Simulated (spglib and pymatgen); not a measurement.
Space group R-3m, hexagonal axes (No. 166); a = b = 4.0673 Å, c = 22.4608 Å, α = β = 90.00°, γ = 120.00°

```tsv
atom	site	symmetry	x	y	z
Gd	3a	-3m	0.0000	0.0000	0.0000
Tl	3b	-3m	0.0000	0.0000	0.5000
S	6c	3m	0.0000	0.0000	0.2666
```

The cell is strained by -2 % along [001]; perpendicular directions and fractional coordinates are kept.

Q: Which space group has the crystal after this change?

A: Trigonal, point group -3m (order 12, from 12), Pearson symbol hR4. Geometry alone; nothing is said of energy. Sites in one of the equivalent settings:

Space group R-3m, hexagonal axes (No. 166); a = b = 4.067 Å, c = 22.012 Å, α = β = 90.00°, γ = 120.00°

| atom | site | symmetry | x | y | z |
|---|---|---|---|---|---|
| Gd | 3a | -3m | 0.0000 | 0.0000 | 0.0000 |
| Tl | 3b | -3m | 0.0000 | 0.0000 | 0.5000 |
| S | 6c | 3m | 0.0000 | 0.0000 | 0.2666 |

The structure is the DFT-relaxed one (GGA, GGA+U or r2SCAN) of Materials Project entry mp-557655. Analysis: spglib and pymatgen, 0.01 Å.
